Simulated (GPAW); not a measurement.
**Magnetic state of SrFe2Se2 from several starts**

Wanted: the moments of SrFe2Se2 and the energy of each order that was tried.

Main program and level: GPAW 26.7.0; LDA; plane waves with GPAW's PAW setups, scalar-relativistic.

## Step 1: The structure

Symmetry: P-3m1, No. 164, trigonal system. The conventional cell has a = 4.151 Å, b = 4.151 Å, c = 6.873 Å, α = 90.00°, β = 90.00°, γ = 120.00°. Nearest to Sr lie 6 Se at 2.96 Å. Nearest to Fe lie 4 Se at 2.54 Å. Nearest to Se lie 4 Fe at 2.54 Å and 3 Sr at 2.96 Å. invented: CaCu2S2 (P-3m1) with Se for S, Sr for Ca, Fe for Cu. Farther neighbours and most contacts between anions are not listed.

The cell is a made-up one and need not be a known phase.

## Step 2: Run 1 (ferro ++)

Parallel moments need no larger cell; this start tests for a ferromagnetic state only.

The input, order1.py:

```python
import json
import numpy as np
from ase import Atoms
from ase.parallel import paropen, parprint
from gpaw import GPAW

atoms = Atoms(['Sr', 'Fe', 'Fe', 'Se', 'Se'],
    cell=[[4.151336, 0.0, 0.0],
         [-2.075668, 3.595163, 0.0],
         [0.0, 0.0, 6.872885]],
    scaled_positions=[[0.0, 0.0, 0.0],
         [0.33333333, 0.66666667, 0.37649],
         [0.66666667, 0.33333333, 0.62351],
         [0.33333333, 0.66666667, 0.7463],
         [0.66666667, 0.33333333, 0.2537]],
    pbc=True,
    magmoms=[0.0, 4.0, 4.0, 0.0, 0.0])
atoms.calc = GPAW(mode={'name': 'pw', 'ecut': 550},
    xc='LDA',
    kpts={'size': (6, 6, 6), 'gamma': True},
    occupations={'name': 'fermi-dirac', 'width': 0.05},
    convergence={'density': 1e-05, 'energy': 1e-05},
    maxiter=200,
    symmetry={'tolerance': 1e-4},
    txt='order1.txt')
e = atoms.get_potential_energy(force_consistent=True)
res = {'free_energy': e, 'energy_sigma0': atoms.get_potential_energy(), 'fermi_energy': atoms.calc.get_fermi_level()}
res['moments'] = atoms.get_magnetic_moments().tolist()
res['total'] = atoms.get_magnetic_moment()
parprint('site moments (muB):', np.round(res['moments'], 3))
parprint(f"total moment: {res['total']:.3f} muB")
parprint(f'free energy: {e:.6f} eV')
atoms.calc.write('order1.gpw')
with paropen('results.json', 'w') as f:
    json.dump(res, f)
```

Run with:

```console
OMP_NUM_THREADS=1 mpirun -n 2 gpaw python order1.py > order1.log
```

The next run changes these lines of the input before it:

```diff
@@ -16,3 +16,3 @@
     pbc=True,
-    magmoms=[0.0, 4.0, 4.0, 0.0, 0.0])
+    magmoms=[0.0, 4.0, -4.0, 0.0, 0.0])
 atoms.calc = GPAW(mode={'name': 'pw', 'ecut': 550},
@@ -24,3 +24,3 @@
     symmetry={'tolerance': 1e-4},
-    txt='order1.txt')
+    txt='order2.txt')
 e = atoms.get_potential_energy(force_consistent=True)
@@ -32,3 +32,3 @@
 parprint(f'free energy: {e:.6f} eV')
-atoms.calc.write('order1.gpw')
+atoms.calc.write('order2.gpw')
 with paropen('results.json', 'w') as f:
```

The next run changes these lines of the input before it:

```diff
@@ -15,4 +15,3 @@
          [0.66666667, 0.33333333, 0.2537]],
-    pbc=True,
-    magmoms=[0.0, 4.0, -4.0, 0.0, 0.0])
+    pbc=True)
 atoms.calc = GPAW(mode={'name': 'pw', 'ecut': 550},
@@ -24,11 +23,7 @@
     symmetry={'tolerance': 1e-4},
-    txt='order2.txt')
+    txt='nospin.txt')
 e = atoms.get_potential_energy(force_consistent=True)
 res = {'free_energy': e, 'energy_sigma0': atoms.get_potential_energy(), 'fermi_energy': atoms.calc.get_fermi_level()}
-res['moments'] = atoms.get_magnetic_moments().tolist()
-res['total'] = atoms.get_magnetic_moment()
-parprint('site moments (muB):', np.round(res['moments'], 3))
-parprint(f"total moment: {res['total']:.3f} muB")
 parprint(f'free energy: {e:.6f} eV')
-atoms.calc.write('order2.gpw')
+atoms.calc.write('nospin.gpw')
 with paropen('results.json', 'w') as f:
```

Before running: what should come out for the largest site moment and next state?

The site moments add up to 5.63 μB, near the cell's 6.00 μB; the rest lies between the atoms. Symmetry leaves 3 kinds of site among the 5 atoms, and equivalent atoms carry values of equal size. The lowest state found is ferromagnetic, reached from the start ferro ++, with moments up to 2.76 μB.

```
lowest state found                 : ferromagnetic (started as ferro ++)
largest site moment                : 2.76 μB
next state                         : antiferromagnetic, 214 meV a seeded atom higher
energy gained by spin polarisation : 603 meV a seeded atom
```

The next state costs 214 meV a seeded atom. This is the lowest of 3 finished starts, no proof of the ground state.

Wall times in the study that this comes from, which may hold more runs than are used here (GPAW, LDA, SrFe2Se2, 5 atoms, k-mesh 6×6×6, cutoff 550 eV), all on 2 MPI ranks of Arm Neoverse N1, shared host:

| run | runs | wall time |
| --- | --- | --- |
| whole script | 3 | 66 s to 2.3 min each |
| whole script (not converged) | 1 | 31 min |

[Logs and program files are shortened in this print: banners, set-up blocks, solver, clock and traceback lines can be left out without a mark of their own.]

[Logs are printed without paths, hosts, clocks, repeated set-up lines and the standing remarks that a program may print on its own settings, such as how far it seeks lower states.]

[Hosts, paths, dates, database ids (printed as entryN), source tags and the programs' standing remarks are cut or masked in the printed files.]

[Where a cell is said to come from a database of computed structures, the database is the Materials Project.]
